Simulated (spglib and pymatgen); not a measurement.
Simulated powder pattern, Co Kα, λ = 1.79026 Å (kinematic, ideal powder, no thermal factors, no anomalous dispersion; the 14 strongest lines at most, above 1 %, up to 2θ = 90°):

| 2θ (°) | I/Imax (%) |
|---|---|
| 24.15 | 12 |
| 32.53 | 18 |
| 33.37 | 36 |
| 36.22 | 66 |
| 36.44 | 59 |
| 37.20 | 100 |
| 40.02 | 29 |
| 46.49 | 19 |
| 47.12 | 26 |
| 47.99 | 16 |
| 61.13 | 25 |
| 68.90 | 16 |
| 70.09 | 23 |
| 79.67 | 15 |

Pick the candidate that matches the pattern.
(A) LaTl3, Pm-3m (No. 221), a = b = c = 4.8619 Å, α = β = γ = 90.00°
(B) La5Tl3, I4/mcm (No. 140), a = b = 12.8771 Å, c = 6.3929 Å, α = β = γ = 90.00°
(C) TlBr, Fm-3m (No. 225), a = b = c = 6.6841 Å, α = β = γ = 90.00°
(D) TlCl, Fm-3m (No. 225), a = b = c = 6.4391 Å, α = β = γ = 90.00°

B, La5Tl3, I4/mcm (No. 140), a = b = 12.8771 Å, c = 6.3929 Å, α = β = γ = 90.00°

Other candidates: TlCl, DFT-relaxed, Materials Project mp-569639; TlBr, DFT-relaxed, Materials Project mp-568560; LaTl3, DFT-relaxed, Materials Project mp-2001.

The structure is the DFT-relaxed one (GGA, GGA+U or r2SCAN) of Materials Project entry mp-1189767. (spglib and pymatgen; tolerance 0.01 Å.)
